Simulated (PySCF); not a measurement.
Gas-phase reaction: 2 Sb(CH₃)₃ → Sb₂ + C₄H₁₀ (isobutane) + 2 CH₄

Computed with PySCF (xtb for GFN2) and rigid-rotor harmonic-oscillator thermochemistry at 1 bar. † marks an energy on the PBE0/def2-TZVP geometry and frequencies; other levels use their own. MP2 and CCSD(T) freeze the core. All species are closed-shell singlets. B3LYP is the form with VWN-RPA correlation. Sb: scalar-relativistic def2 core potential, no spin-orbit coupling. MP2 isn't extrapolated to the basis-set limit; its ΔH°(298 K) is -191.8 kJ in def2-SVP and -88.2 kJ in def2-TZVPP. CCSD(T) isn't extrapolated to the basis-set limit. The harmonic model lacks anharmonicity and excited electronic states, which grow with temperature; levels with a mode under 35 cm⁻¹ are left out. Internal rotation in C₄H₁₀ (isobutane) is treated as a harmonic vibration of one conformer, which makes the entropy rough. Soft modes under 120 cm⁻¹ make the harmonic entropy rough for Sb(CH₃)₃.

```
level              ΔE electronic, kJ  ΔH°(298 K), kJ  ΔS°(298 K), J/K  ΔG°(2000 K), kJ
-----------------  -----------------  --------------  ---------------  ---------------
B3LYP/def2-TZVP†                -123            -110              206             -431
BLYP/def2-TZVP†                 -135            -122              206             -443
CCSD(T)/def2-SVP†               -201            -188              206             -509
GFN2-xTB                        -223            -205              197             -505
MP2/def2-SVP†                   -205            -192              206             -513
PBE/def2-TZVP†                   -95             -82              206             -403
PBE0/def2-SVP†                  -130            -117              206             -438
PBE0/def2-TZVP                   -88             -75              206             -396
r2SCAN/def2-TZVP†                -78             -65              206             -386
LDA/def2-TZVP†                   -57             -44              206             -365
```
ΔH° is lowest at GFN2-xTB and highest at LDA/def2-TZVP†. No reference value is set beside these.
